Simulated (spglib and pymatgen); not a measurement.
Space group I4/mmm (No. 139); a = b = 3.917 Å, c = 8.036 Å, α = β = γ = 90.00°

```csv
atom,site,symmetry,x,y,z
Nb,2a,4/mmm,0.0000,0.0000,0.0000
Pd,2b,4/mmm,0.0000,0.0000,0.5000
Pd,4d,-4m2,0.0000,0.5000,0.2500
```

List all atoms of the conventional cell.

8 atoms, in fractional coordinates:

```tsv
atom	x	y	z
Nb	0.0000	0.0000	0.0000
Nb	0.5000	0.5000	0.5000
Pd	0.0000	0.0000	0.5000
Pd	0.5000	0.5000	0.0000
Pd	0.0000	0.5000	0.2500
Pd	0.0000	0.5000	0.7500
Pd	0.5000	0.0000	0.2500
Pd	0.5000	0.0000	0.7500
```

The structure is the DFT-relaxed one (GGA, GGA+U or r2SCAN) of Materials Project entry mp-1135. Analysis: spglib and pymatgen, 0.01 Å.
